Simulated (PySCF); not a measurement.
Gas-phase reaction: SiH4 + 3 SiF2 = 3 SiHF2 + SiH

Method: PySCF energies plus ideal-gas RRHO corrections (1 bar). † marks an energy on the PBE0/def2-TZVP geometry and frequencies. MP2 and CCSD(T) freeze the core. Open shells (unrestricted): SiHF2 (multiplicity 2), SiH (multiplicity 2, electronic degeneracy 4); the rest are closed-shell singlets. Spin-orbit splitting is ignored; it lowers the true energy and changes the entropy of SiH. B3LYP is the form with VWN-RPA correlation. SiHF2: computed as isolated molecules; such fragments, hydroxides, amides, oligomers or adducts are transient or little studied in the gas. MP2 isn't extrapolated to the basis-set limit; its ΔH°(298 K) is 440.9 kJ in def2-SVP and 440.5 kJ in def2-TZVPP. CCSD(T) isn't extrapolated to the basis-set limit; its ΔH°(298 K) is 467.1 kJ in def2-SVP and 458.5 kJ in def2-TZVPP. The harmonic model lacks anharmonicity and excited electronic states, which grow with temperature; levels with a mode under 35 cm⁻¹ are left out. Warning, large T1 diagnostic: SiH (CCSD(T)/def2-TZVPP†).

ΔH° and ΔS° at 298 K: B3LYP/def2-TZVP† 452 kJ, 39 J/K; CCSD(T)/def2-SVP† 467 kJ, 39 J/K; CCSD(T)/def2-TZVPP† 459 kJ, 39 J/K; HF/def2-TZVP† 271 kJ, 39 J/K; MP2/def2-SVP† 441 kJ, 39 J/K; MP2/def2-TZVPP† 441 kJ, 39 J/K.

Q: With the heat capacities included, give log10 K (1 bar) at 500, 600, 1400, 1800, 2500 K from B3LYP/def2-TZVP†, CCSD(T)/def2-SVP†, CCSD(T)/def2-TZVPP†, HF/def2-TZVP†, MP2/def2-SVP†, MP2/def2-TZVPP†.

A: 
```
T (K)  B3LYP/def2-TZVP†  CCSD(T)/def2-SVP†  CCSD(T)/def2-TZVPP†  HF/def2-TZVP†  MP2/def2-SVP†  MP2/def2-TZVPP†
-----  ----------------  -----------------  -------------------  -------------  -------------  ---------------
500               -45.2              -46.7                -45.8          -26.2          -44.0            -43.9
600               -37.3              -38.6                -37.8          -21.5          -36.3            -36.2
1400              -14.6              -15.1                -14.8           -7.8          -14.2            -14.2
1800              -10.8              -11.2                -11.0           -5.5          -10.4            -10.4
2500               -7.0               -7.3                 -7.2           -3.2           -6.8             -6.8
```
